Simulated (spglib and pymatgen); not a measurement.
K2RuCl6 structure problem

K2RuCl6: cubic, a = 9.7441 Å, b = 9.7441 Å, c = 9.7441 Å, α = 90.00°, β = 90.00°, γ = 90.00°.

### Question
Compute d for (-2 3 2) and (3 -1 -2) and their interplanar angle.

### Answer
d(-2 3 2) = 2.363 Å, d(3 -1 -2) = 2.604 Å, angle between normals 147.4°; both lie in the zone [-4 2 -7].

### Question
Give the spacings of the planes (-2 -1 3) and (031) and the angle between them.

### Answer
d(-2 -1 3) = 2.604 Å, d(031) = 3.081 Å, angle between normals 90.0°; both lie in the zone [-5 1 -3].

### Question
Give the spacings of the planes (100) and (331) and the angle between them.

### Answer
d(100) = 9.744 Å, d(331) = 2.235 Å, angle between normals 46.5°; both lie in the zone [0 -1 3].

Structure: Materials Project mp-23471, relaxed with DFT. Worked out with spglib and pymatgen to 0.01 Å.
